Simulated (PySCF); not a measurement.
Gas-phase reaction: ZnCl2 + 2 C ⇌ Zn + 2 CCl

Method: PySCF energies plus ideal-gas RRHO corrections (1 bar). † marks an energy on the PBE0/def2-TZVP geometry and frequencies. MP2 and CCSD(T) freeze the core. Open shells (unrestricted): C (multiplicity 3), CCl (multiplicity 2); the rest are closed-shell singlets. Spin-orbit splitting is ignored; it lowers the true energy and changes the entropy of C, CCl. B3LYP is the form with VWN-RPA correlation. Zn: all electrons, no relativistic terms. MP2 isn't extrapolated to the basis-set limit. CCSD(T) isn't extrapolated to the basis-set limit.

```
level               ΔH°(298 K), kJ
------------------  --------------
B3LYP/def2-TZVP†                 …
BLYP/def2-TZVP†                  …
CCSD(T)/def2-SVP†             -131
HF/def2-TZVP†                   65
M06-2X/def2-TZVP†             -159
MP2/def2-TZVPP†               -128
PBE0/def2-SVP†                -177
ωB97M-V/def2-TZVP†               …
ωB97X-V/def2-TZVP†               …
```

Q: What belongs in the gaps?

A: 
- B3LYP/def2-TZVP†, ΔH°(298 K), kJ: -216
- BLYP/def2-TZVP†, ΔH°(298 K), kJ: -269
- ωB97M-V/def2-TZVP†, ΔH°(298 K), kJ: -174
- ωB97X-V/def2-TZVP†, ΔH°(298 K), kJ: -158
